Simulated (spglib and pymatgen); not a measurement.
## Sr2GeN2 in P4₂/mbc

Space group P4₂/mbc (No. 135); a = 11.7869 Å, b = 11.7869 Å, c = 5.3946 Å, α = 90.00°, β = 90.00°, γ = 90.00°

| atom | site | symmetry | x | y | z |
|---|---|---|---|---|---|
| Sr | 8h | m.. | 0.3484 | 0.0220 | 0.0000 |
| Sr | 8h | m.. | 0.1332 | 0.0808 | 0.5000 |
| Ge | 8h | m.. | 0.1511 | 0.2559 | 0.0000 |
| N | 8h | m.. | 0.0121 | 0.3345 | 0.0000 |
| N | 8h | m.. | 0.1339 | 0.0989 | 0.0000 |

Task: Generate every atomic position in the conventional cell.

Result: 40 atoms, in fractional coordinates:

```json
[
 {"atom": "Sr", "x": "0.0220", "y": "0.6516", "z": "0.5000"},
 {"atom": "Sr", "x": "0.1516", "y": "0.5220", "z": "0.0000"},
 {"atom": "Sr", "x": "0.3484", "y": "0.0220", "z": "0.0000"},
 {"atom": "Sr", "x": "0.4780", "y": "0.1516", "z": "0.5000"},
 {"atom": "Sr", "x": "0.5220", "y": "0.8484", "z": "0.5000"},
 {"atom": "Sr", "x": "0.6516", "y": "0.9780", "z": "0.0000"},
 {"atom": "Sr", "x": "0.8484", "y": "0.4780", "z": "0.0000"},
 {"atom": "Sr", "x": "0.9780", "y": "0.3484", "z": "0.5000"},
 {"atom": "Sr", "x": "0.0808", "y": "0.8668", "z": "0.0000"},
 {"atom": "Sr", "x": "0.1332", "y": "0.0808", "z": "0.5000"},
 {"atom": "Sr", "x": "0.3668", "y": "0.5808", "z": "0.5000"},
 {"atom": "Sr", "x": "0.4192", "y": "0.3668", "z": "0.0000"},
 {"atom": "Sr", "x": "0.5808", "y": "0.6332", "z": "0.0000"},
 {"atom": "Sr", "x": "0.6332", "y": "0.4192", "z": "0.5000"},
 {"atom": "Sr", "x": "0.8668", "y": "0.9192", "z": "0.5000"},
 {"atom": "Sr", "x": "0.9192", "y": "0.1332", "z": "0.0000"},
 {"atom": "Ge", "x": "0.1511", "y": "0.2559", "z": "0.0000"},
 {"atom": "Ge", "x": "0.2441", "y": "0.3489", "z": "0.5000"},
 {"atom": "Ge", "x": "0.2559", "y": "0.8489", "z": "0.5000"},
 {"atom": "Ge", "x": "0.3489", "y": "0.7559", "z": "0.0000"},
 {"atom": "Ge", "x": "0.6511", "y": "0.2441", "z": "0.0000"},
 {"atom": "Ge", "x": "0.7441", "y": "0.1511", "z": "0.5000"},
 {"atom": "Ge", "x": "0.7559", "y": "0.6511", "z": "0.5000"},
 {"atom": "Ge", "x": "0.8489", "y": "0.7441", "z": "0.0000"},
 {"atom": "N", "x": "0.0121", "y": "0.3345", "z": "0.0000"},
 {"atom": "N", "x": "0.1655", "y": "0.4879", "z": "0.5000"},
 {"atom": "N", "x": "0.3345", "y": "0.9879", "z": "0.5000"},
 {"atom": "N", "x": "0.4879", "y": "0.8345", "z": "0.0000"},
 {"atom": "N", "x": "0.5121", "y": "0.1655", "z": "0.0000"},
 {"atom": "N", "x": "0.6655", "y": "0.0121", "z": "0.5000"},
 {"atom": "N", "x": "0.8345", "y": "0.5121", "z": "0.5000"},
 {"atom": "N", "x": "0.9879", "y": "0.6655", "z": "0.0000"},
 {"atom": "N", "x": "0.0989", "y": "0.8661", "z": "0.5000"},
 {"atom": "N", "x": "0.1339", "y": "0.0989", "z": "0.0000"},
 {"atom": "N", "x": "0.3661", "y": "0.5989", "z": "0.0000"},
 {"atom": "N", "x": "0.4011", "y": "0.3661", "z": "0.5000"},
 {"atom": "N", "x": "0.5989", "y": "0.6339", "z": "0.5000"},
 {"atom": "N", "x": "0.6339", "y": "0.4011", "z": "0.0000"},
 {"atom": "N", "x": "0.8661", "y": "0.9011", "z": "0.0000"},
 {"atom": "N", "x": "0.9011", "y": "0.1339", "z": "0.5000"}
]
```

Structure: Materials Project mp-29089, relaxed with DFT. Analysis: spglib and pymatgen, 0.01 Å.
